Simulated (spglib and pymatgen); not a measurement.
## MoW2(SeS2)2 in P-6m2

Space group P-6m2 (No. 187); a = 3.2250 Å, b = 3.2250 Å, c = 29.4651 Å, α = 90.00°, β = 90.00°, γ = 120.00°

| atom | site | symmetry | x | y | z |
|---|---|---|---|---|---|
| Mo | 1e | -6m2 | 0.6667 | 0.3333 | 0.0000 |
| W | 2h | 3m. | 0.3333 | 0.6667 | 0.2313 |
| Se | 2h | 3m. | 0.3333 | 0.6667 | 0.0573 |
| S | 2i | 3m. | 0.6667 | 0.3333 | 0.2838 |
| S | 2i | 3m. | 0.6667 | 0.3333 | 0.1788 |

How many optical modes are there at Γ, of which symmetry, and which show in IR and Raman spectra?

Point group -6m2, 9 atoms in the primitive cell, 27 modes. Γ = 4A1' + 5E' + 5A2'' + 4E''. Acoustic: E' + A2''. IR active: 4E' + 4A2''. Raman active: 4A1' + 4E' + 4E''. Silent: none. (Labels as in phonopy's character tables, standard setting.)

The structure is the DFT-relaxed one (GGA, GGA+U or r2SCAN) of Materials Project entry mp-1025663. (spglib and pymatgen; tolerance 0.01 Å.)
